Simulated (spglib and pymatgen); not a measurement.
Zn₉Ga₃Mo₂: one structure

This cell was written in a non-standard basis with a shifted origin.

```
Zn9Ga3Mo2
1.0
    3.36553    -9.24328     2.89133
    9.77624    -3.08675    -0.14848
   -0.11013   -10.90592     6.70826
Ga Mo Zn
3 2 9
Direct
  0.75865   0.22623   0.73935
  0.25865   0.72623   0.73935
  0.75865   0.72623   0.23935
  0.83144   0.65344   0.99990
  0.68587   0.79901   0.47880
  0.16015   0.32472   0.49789
  0.75865   0.22623   0.23935
  0.25865   0.22623   0.73935
  0.64028   0.32472   0.01777
  0.87703   0.12773   0.46094
  0.19991   0.80485   0.97802
  0.31740   0.64760   0.50069
  0.25865   0.72623   0.23935
  0.35715   0.12773   0.98081
```

Problem. Find the space group, the conventional cell and the occupied Wyckoff positions.

Solution. Trigonal, point group -3m, Pearson symbol hP14; the primitive cell holds 14 atoms. Sites, in one of the equivalent choices of origin:

Space group P-3m1 (No. 164); a = 5.423 Å, b = 5.423 Å, c = 8.701 Å, α = 90.00°, β = 90.00°, γ = 120.00°

```tsv
atom	site	symmetry	x	y	z
Zn	3e	.2/m.	0.0000	0.5000	0.0000
Zn	6i	.m.	0.3201	0.1600	0.2415
Ga	3f	.2/m.	0.5000	0.5000	0.5000
Mo	2d	3m.	0.3333	0.6667	0.2606
```

The structure is the DFT-relaxed one (GGA, GGA+U or r2SCAN) of Materials Project entry mp-1215657. By spglib and pymatgen, symprec 0.01 Å.
